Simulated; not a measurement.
```cif
data_MgSe
_chemical_formula_sum 'Mg1 Se1'
_space_group_name_H-M_alt 'P-6m2'
_space_group_IT_number 187
_space_group_name_Hall 'P -6 2'
_cell_length_a 3.80600
_cell_length_b 3.80600
_cell_length_c 3.48646
_cell_angle_alpha 90.000
_cell_angle_beta 90.000
_cell_angle_gamma 120.000
loop_
_atom_site_label
_atom_site_type_symbol
_atom_site_symmetry_multiplicity
_atom_site_Wyckoff_symbol
_atom_site_fract_x
_atom_site_fract_y
_atom_site_fract_z
_atom_site_occupancy
Mg1 Mg 1 a 0.00000 0.00000 0.00000 1
Se1 Se 1 f 0.66667 0.33333 0.50000 1
```

Question: List the strongest reflections for neutron radiation (λ = 1.5401 Å).

Answer: Simulated powder pattern, neutron, λ = 1.5401 Å (kinematic, ideal powder, no thermal factors, coherent scattering alone; the 30 strongest lines at most, above 1 %, up to 2θ = 90°):

```tsv
2θ (°)	I/Imax (%)	hkl
25.52	1.7	(0001)
27.02	34	(1 0 -1 0)
37.51	100	(1 0 -1 1)
47.74	43	(1 1 -2 0)
52.43	12	(0002)
54.90	2.6	(1 1 -2 1)
55.71	9.3	(2 0 -2 0)
59.96	17	(1 0 -1 2)
62.24	43	(2 0 -2 1)
73.61	45	(1 1 -2 2)
76.36	12	(2 1 -3 0)
80.03	11	(2 0 -2 2)
82.05	60	(2 1 -3 1)
88.99	18	(3 0 -3 0)
89.27	28	(1 0 -1 3)
```

Cell and atoms are relaxed ones (PBE, not spin-polarised, no dispersion term). The cell is a decorated prototype, which may or may not be a known phase. (spglib and pymatgen; tolerance 0.01 Å.)
